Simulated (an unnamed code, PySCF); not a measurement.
Isomers of C6H4F2: 1 is Fc1cccc(F)c1, 2 is Fc1ccccc1F; one conformer of each (the lowest of an xTB search), B3LYP-D3(BJ)/def2-TZVP minima.
Isomer 1 (charge 0, multiplicity 1, Z-matrix in Å and degrees):
```
C
F 1 1.3474
C 1 1.3838 2 119.01
H 3 1.0804 1 119.83 2 0.00
C 1 1.3840 2 118.28 3 180.00
H 5 1.0800 1 121.48 2 0.00
C 5 1.3840 6 121.48 1 180.00
F 7 1.3474 5 118.28 6 0.00
C 7 1.3838 8 119.00 5 180.00
H 9 1.0804 7 119.83 8 0.00
C 9 1.3901 10 121.93 7 -180.00
H 11 1.0816 9 119.47 10 0.00
```
Isomer 2 (charge 0, multiplicity 1, Z-matrix in Å and degrees):
```
C
F 1 1.3425
C 1 1.3821 2 120.33
H 3 1.0814 1 118.88 2 0.00
C 1 1.3884 2 119.19 3 180.00
F 5 1.3425 1 119.19 2 0.00
C 5 1.3821 6 120.33 1 180.00
H 7 1.0814 5 118.88 6 0.00
C 3 1.3908 4 121.83 1 -180.00
H 9 1.0814 3 119.53 4 0.00
C 9 1.3894 10 120.23 3 -180.00
H 11 1.0814 9 120.23 10 0.00
```

No zero-point or thermal terms.

Frozen-core correlation.

Codes used: unnamed code (Gaussian orbitals); PySCF for the dispersion terms. Values without a source in brackets are computed.

**Question.** What is the computed electronic energy of isomer 2 less that of isomer 1 (BLYP-D4/def2-TZVPP)?

**Answer.** 3.6 kcal/mol

The unnamed code is a quantum-chemistry and plane-wave program.
